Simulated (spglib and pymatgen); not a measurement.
Total pair distribution g(r) of the ideal crystal, all pairs weighted alike, broadened by a Gaussian of σ = 0.08 Å:

```tsv
r (Å)	g(r)
2.4	0.00
2.5	0.07
2.6	1.06
2.7	4.22
2.8	4.71
2.9	1.60
3.0	0.38
3.1	0.96
3.2	1.17
3.3	0.82
3.4	0.88
3.5	1.17
3.6	1.42
3.7	1.61
3.8	1.48
3.9	0.87
4.0	0.56
4.1	0.27
4.2	0.14
4.3	0.12
4.4	0.49
4.5	0.84
4.6	1.30
4.7	1.43
4.8	1.10
4.9	1.32
5.0	0.84
5.1	0.60
5.2	1.02
5.3	0.95
5.4	1.28
5.5	1.58
5.6	0.93
5.7	0.57
5.8	0.99
5.9	1.58
6.0	2.08
```

### Question
Pick the candidate that matches the pair distribution.
A) Zr3N4, Pnma (No. 62), a = 9.8018 Å, b = 3.2836 Å, c = 10.8241 Å, α = β = γ = 90.00°
B) ZrO2, Pbca (No. 61), a = 5.0981 Å, b = 10.0931 Å, c = 5.2714 Å, α = β = γ = 90.00°
C) Zr3As2, Pnma (No. 62), a = 10.5876 Å, b = 3.7639 Å, c = 10.1483 Å, α = β = γ = 90.00°

### Answer
C, Zr3As2, Pnma (No. 62), a = 10.5876 Å, b = 3.7639 Å, c = 10.1483 Å, α = β = γ = 90.00°

Other candidates: ZrO2, DFT-relaxed, Materials Project mp-1190186; Zr3N4, DFT-relaxed, Materials Project mp-277.

Structure: Materials Project mp-972228, relaxed with DFT. Worked out with spglib and pymatgen to 0.01 Å.
